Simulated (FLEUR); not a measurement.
**FLEUR on Tb (P-3m1, 2 atoms in the cell)**

A self-consistent loop that failed, and attempts to fix it. Method: DFT, PBEsol, all-electron FLAPW (FLEUR), scalar-relativistic valence.

Input:

```xml
<?xml version="1.0" encoding="UTF-8" standalone="no"?>
<fleurInput fleurInputVersion="0.39">
   <comment>
      Tb                                                                                                  
   </comment>
   <calculationSetup>
      <cutoffs Kmax="3.8" Gmax="15.2" GmaxXC="15.2" numbands="0"/>
      <scfLoop itmax="60" minDistance="0.00001" maxIterBroyd="25" imix="Anderson" alpha="0.05" precondParam="0.0" spinf="2.0"/>
      <coreElectrons ctail="T" frcor="F" kcrel="0" coretail_lmax="0"/>
      <xcFunctional name="PBEs" relativisticCorrections="F"/>
      <magnetism jspins="2"/>
      <soc l_soc="F" theta="0.0" phi="0.0" spav="F"/>
      <expertModes spex="0" secvar="F"/>
      <geometryOptimization l_f="T" forcealpha="1.0" forcemix="BFGS" epsdisp="0.00001" epsforce="0.00001"/>
      <ldaU l_linMix="F" mixParam="0.05" spinf="1.0"/>
   </calculationSetup>
   <cell>
      <bzIntegration valenceElectrons="38.0" mode="hist" fermiSmearingEnergy="0.00367493">
         <kPointListSelection listName="default-1"/>
         <!-- k-points included here -->
         <xi:include xmlns:xi="http://www.w3.org/2001/XInclude" href="kpts.xml"> </xi:include>
      </bzIntegration>
      <!-- symmetry operations included here -->
      <xi:include xmlns:xi="http://www.w3.org/2001/XInclude" href="sym.xml"> </xi:include>
      <bulkLattice scale="1.0">
         <bravaisMatrix>
            <row-1>    3.3913022963500001    -5.8739078812087522     0.0000000000000000</row-1>
            <row-2>    3.3913022963500001     5.8739078812087522     0.0000000000000000</row-2>
            <row-3>    0.0000000000000000     0.0000000000000000    10.7202840242731430</row-3>
         </bravaisMatrix>
      </bulkLattice>
   </cell>
   <atomSpecies>
      <species name="Terbium (T6.000" element="Tb" atomicNumber="65">
         <mtSphere radius="2.63" gridPoints="925" logIncrement="0.014"/>
         <atomicCutoffs lmax="10" lnonsphr="8"/>
         <electronConfig flipSpins="F">
            <coreConfig>(1s1/2) (2s1/2) (2p1/2) (2p3/2) (3s1/2) (3p1/2) (3p3/2) (4s1/2) (3d3/2) (3d5/2) (4p1/2) (4p3/2) (4d3/2) (4d5/2)</coreConfig>
            <valenceConfig>(5s1/2) (5p1/2) (5p3/2) (6s1/2) (4f5/2) (4f7/2)</valenceConfig>
            <stateOccupation state="(4f5/2)" spinUp="3.0" spinDown="0.8571428571429"/>
            <stateOccupation state="(4f7/2)" spinUp="4.0" spinDown="1.1428571428571"/>
         </electronConfig>
         <energyParameters s="6" p="6" d="5" f="4"/>
         <lo type="SCLO" l="0" n="5" eDeriv="0"/>
         <lo type="SCLO" l="1" n="5" eDeriv="0"/>
      </species>
   </atomSpecies>
   <atomGroups>
      <atomGroup species="Terbium (T6.000">
         <relPos label="                   1">1.000/3.000 -1.000/3.000 .2544070000</relPos>
         <relPos label="                   2">-1.000/3.000 1.000/3.000 -.2544070000</relPos>
         <force calculate="T" relaxXYZ="TTT"/>
      </atomGroup>
   </atomGroups>
   <output dos="F" band="F" slice="F">
      <checks vchk="F" cdinf="F"/>
      <bandDOS minEnergy="-.5*Htr" maxEnergy="0.5*Htr" sigma="0.015" storeEVData="T"/>
      <vacuumDOS vacdos="F" integ="F" star="F" nstars="0" locx1="0.0" locy1="0.0" locx2="0.0" locy2="0.0" nstm="0" tworkf="0.0"/>
      <unfoldingBand unfoldBand="F" supercellX="1" supercellY="1" supercellZ="1"/>
      <plotting iplot="0" polar="F">
         <plot TwoD="T" vec1="  1.0  0.0  0.0" vec2="  0.0  1.0  0.0" vec3="  0.0  0.0  1.0" zero="  0.0  0.0  0.0" file="plot"/>
      </plotting>
      <chargeDensitySlicing numkpt="0" minEigenval="0.0" maxEigenval="0.0" nnne="0" pallst="F"/>
      <specialOutput eonly="F"/>
      <magneticCircularDichroism mcd="F" energyLo="-10.0" energyUp="0.0"/>
   </output>
  <!-- We include the file relax.xml here to enable relaxations (see documentation) -->
  <xi:include xmlns:xi="http://www.w3.org/2001/XInclude" href="relax.xml"> <xi:fallback/> </xi:include>
</fleurInput>

<!--
Command line when calling inpgen (only for documentation purposes):
inpgen -f inp.txt

Initial (original) inpgen input (only for documentation purposes):
Tb
&input film=f /
0.5000000000 -0.8660254038 0.0000000000
0.5000000000 0.8660254038 0.0000000000
0.0000000000 0.0000000000 1.5805556520
6.7826045927
1.0 1.0 1.0

2
65 0.3333333333 0.6666666667 0.2588140000 : 6.00
65 0.6666666667 0.3333333333 0.7500000000 : 6.00

&comp jspins=2 /
&exco xctyp='PBEs' /
&kpt div1=4 div2=4 div3=2 gamma=t /
&end /
-->
```

Log, with long lists cut:

```
 Iteration:     1   Distance:      64.37907424 me/bohr^3
 Iteration:     2   Distance:      54.03300100 me/bohr^3
 Iteration:     3   Distance:      26.89264501 me/bohr^3
 Iteration:     4   Distance:      46.66377152 me/bohr^3
 Iteration:     5   Distance:      58.74722700 me/bohr^3
   [... 51 lines left out ...]
 Iteration:    57   Distance:       2.41023939 me/bohr^3
 Iteration:    58   Distance:       2.37332687 me/bohr^3
 Iteration:    59   Distance:       2.34660870 me/bohr^3
 Iteration:    60   Distance:       2.76746716 me/bohr^3
 Run finished successfully
 Stop message:
   all done

[file out, last iteration]
             iter=     60
[...]
          total density-effective poten   -4.0029615699E+04
          total charge density-energy d   -5.0690367957E+02
 Updated energy parameters for spin:           1
 Updated energy parameters for spin:           2
[...]
 fermi energy and band-weighting factors:

[...]
FERMIE:
   [... lines left out ...]
          first approx. to ef    (T=0)  :   0.325773 htr   (energy of the highest occ. eigenvalue)
FERHIS:  Fermi-Energy by histogram:
          bandgap                     :   0.000179 htr
          charge neutrality (T=0)     :   0.125000    (zero if the highest occ. eigenvalue is "entirely" occupied)
     EF_NEWTON:  Adjust Fermi-Energy by Newton-Method.
 Direct bandgap for spin            1 :    1.4253635775606122E-002  Htr
 Direct bandgap for spin            2 :    9.7253353993859148E-004  Htr
 ---->    free energy=                    -23430.3776443947 htr
   [... lines left out ...]
      extrapolation for T->0
 ---->    total electron energy=          -23430.3664964592 htr
SPIN-1 FORCE FOR ATOM TYPE=  1  X=  0.000   Y= -3.916   Z=  2.727      FX_SP = 0.000000 FY_SP = 0.000000 FZ_SP = 0.006695
SPIN-2 FORCE FOR ATOM TYPE=  1  X=  0.000   Y= -3.916   Z=  2.727      FX_SP = 0.000000 FY_SP = 0.000000 FZ_SP =-0.006864
 ***** TOTAL FORCES ON ATOMS *****
 TOTAL FORCE FOR ATOM TYPE=  1  X=  0.000   Y= -3.916   Z=  2.727
                       FX_TOT= 0.000000 FY_TOT= 0.000000 FZ_TOT=-0.000169
No new postions, force convergence required= 0.00001; max force distance= 0.00113
---->    distance of charge densities for spin  1                 it=   60:     0.049512 me/bohr**3
---->    distance of charge densities for spin  2                 it=   60:     2.760112 me/bohr**3
---->    distance of charge densities for it=   60:     2.753627 me/bohr**3
---->    distance of spin densities for it=   60:     2.767467 me/bohr**3
GENERALIZED ANDERSON MIXING: alpha=   0.05000 History-length=11
     ******* it= 60  is completed********
```

Question: Which changes of the SCF settings fix it?

Answer: This is not unique; one that fits is Convergence came with: fermiSmearingEnergy: 0.00367493 Htr → 0.00734986 Htr.

```json
[
 {"change": "maxIterBroyd: 25 → 20", "ending": "not converged", "iterations": "60", "energy (eV/atom)": "–", "net moment (μB/atom)": "–"},
 {"change": "precondParam: 0 → 0.5", "ending": "not converged", "iterations": "60", "energy (eV/atom)": "–", "net moment (μB/atom)": "–"},
 {"change": "maxIterBroyd: 25 → 50", "ending": "not converged", "iterations": "60", "energy (eV/atom)": "–", "net moment (μB/atom)": "–"},
 {"change": "maxIterBroyd: 25 → 5", "ending": "not converged", "iterations": "60", "energy (eV/atom)": "–", "net moment (μB/atom)": "–"},
 {"change": "fermiSmearingEnergy: 0.00367493 Htr → 0.00734986 Htr", "ending": "converged", "iterations": "40", "energy (eV/atom)": "-318786.9084", "net moment (μB/atom)": "6.02"}
]
```

The starting cell has typed, rounded lattice constants, without a prior relaxation at this level. Its lattice was rescaled by up to half a per cent. One atom was moved a little off its site on purpose. Spin-orbit coupling is off.
